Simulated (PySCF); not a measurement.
Gas-phase reaction: PbI₂ + I₂ → PbI₄

Computed with PySCF and rigid-rotor harmonic-oscillator thermochemistry at 1 bar. Table values come from the NASA 1993 polynomials. After a fit of one offset per element over all species, the range-separated, M06-2X, PBE0/def2-QZVP and CCSD(T)/def2-TZVPP enthalpies, where run, lie to one side of the table for I₂ (+16 kJ/mol): a fault of the table's entry, another state or a shared error of the levels is possible; this was not checked at source. The levels and the table disagree on Pb(II) against Pb(IV) halides; the missing spin-orbit coupling or old entries may matter. S°(298 K) at PBE0/def2-TZVP differs from the NASA 1993 table for PbI₂ (-6 J/mol/K); whether the harmonic model or the table's entry is off was not settled. † marks an energy on the PBE0/def2-TZVP geometry and frequencies; other levels use their own. CCSD(T) freezes the core. All species are closed-shell singlets. I, Pb: scalar-relativistic def2 core potential, no spin-orbit coupling. For this reaction the table lies outside the span of B3LYP, M06-2X, MP2, PBE0, r2SCAN, ωB97M-V, ωB97X-V in their largest bases here; which side is off was not settled. CCSD(T) isn't extrapolated to the basis-set limit. The harmonic model lacks anharmonicity and excited electronic states, which grow with temperature; levels with a mode under 35 cm⁻¹ are left out. Soft modes under 120 cm⁻¹ make the harmonic entropy rough for PbI₂, PbI₄. The table's entry may be an old estimate for PbI₂, PbI₄ (not checked at source).

ΔH° and ΔS° at 298 K: table -284 kJ, -154 J/K; BLYP/def2-TZVP† -16 kJ, -151 J/K; CCSD(T)/def2-SVP† -66 kJ, -151 J/K; M06-2X/def2-TZVP† -40 kJ, -151 J/K; PBE/def2-TZVP† -43 kJ, -151 J/K; PBE0/def2-TZVP -50 kJ, -151 J/K.

Question: With the heat capacities included, give log10 K at 600, 1000, 1400, 1600, 1800 K for each.

Answer: 
```csv
T (K),table,BLYP/def2-TZVP†,CCSD(T)/def2-SVP†,M06-2X/def2-TZVP†,PBE/def2-TZVP†,PBE0/def2-TZVP
600,16.8,-6.4,-2.0,-4.3,-4.0,-3.4
1000,7.1,-6.7,-4.1,-5.5,-5.3,-4.9
1400,3.0,-6.8,-5.0,-5.9,-5.8,-5.5
1600,1.8,-6.8,-5.2,-6.1,-5.9,-5.7
1800,0.8,-6.8,-5.4,-6.1,-6.0,-5.8
```
Ten kJ in ΔG° is worth 0.87 decades in K at 600 K and 0.29 at 1800 K. Holding ΔH° and ΔS° at their 298 K values would give 0.2 (table), -7.4 (BLYP/def2-TZVP†), -6.0 (CCSD(T)/def2-SVP†) at 1800 K.
